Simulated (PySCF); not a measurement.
Gas-phase reaction: 3 C2F6 + 2 CF = 4 C2F5

Computed with PySCF and rigid-rotor harmonic-oscillator thermochemistry at 1 bar. † marks an energy on the PBE0/def2-TZVP geometry and frequencies; other levels use their own. MP2 and CCSD(T) freeze the core. 6-31G* has spherical d functions here. Open shells (unrestricted): CF (multiplicity 2), C2F5 (multiplicity 2); the rest are closed-shell singlets. Spin-orbit splitting is ignored; it lowers the true energy and changes the entropy of CF. B3LYP is the form with VWN-RPA correlation. C2F5: computed as isolated molecules; such fragments, hydroxides, amides, oligomers or adducts are transient or little studied in the gas. MP2 isn't extrapolated to the basis-set limit. CCSD(T) isn't extrapolated to the basis-set limit.

| level | ΔH°(298 K), kJ |
|---|---|
| B3LYP/6-31G* | … |
| B3LYP/def2-TZVP† | … |
| BLYP/def2-TZVP† | -103 |
| CCSD(T)/def2-SVP† | … |
| HF/def2-TZVP† | -72 |
| MP2/def2-SVP† | … |
| MP2/def2-TZVPP† | -57 |
| r2SCAN/def2-TZVP† | -145 |
| LDA/def2-TZVP† | -180 |
| ωB97X-V/def2-TZVP† | -72 |

Problem. What belongs in the gaps?

Solution. 
- B3LYP/6-31G*, ΔH°(298 K), kJ: -84
- B3LYP/def2-TZVP†, ΔH°(298 K), kJ: -98
- CCSD(T)/def2-SVP†, ΔH°(298 K), kJ: -34
- MP2/def2-SVP†, ΔH°(298 K), kJ: -55
